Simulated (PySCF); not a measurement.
Excitations are Tamm–Dancoff values on a coarser integration grid. The basis has no diffuse functions, so Rydberg states are missing or too high.

Species: CCl₂F₂, SMILES `FC(F)(Cl)Cl` (charge 0, multiplicity 1).

Q: Estimate the S1 excitation (TDA), HOMO–LUMO gap, dipole moment, LUMO, T1 excitation (TDA), HOMO, S1–T1 gap (TDA) and S1 oscillator strength that PBE0-D3(BJ)/def2-TZVP in PySCF 2.14.0 returns for this input.

A: 
| Quantity | Value |
|---|---|
| S1 excitation (TDA) | 7.12 eV |
| HOMO–LUMO gap | 8.76 eV |
| dipole moment | 0.084 e·Å |
| LUMO | -0.67 eV |
| T1 excitation (TDA) | 6.19 eV |
| HOMO | -9.43 eV |
| S1–T1 gap (TDA) | 0.93 eV |
| S1 oscillator strength | 0.020 |
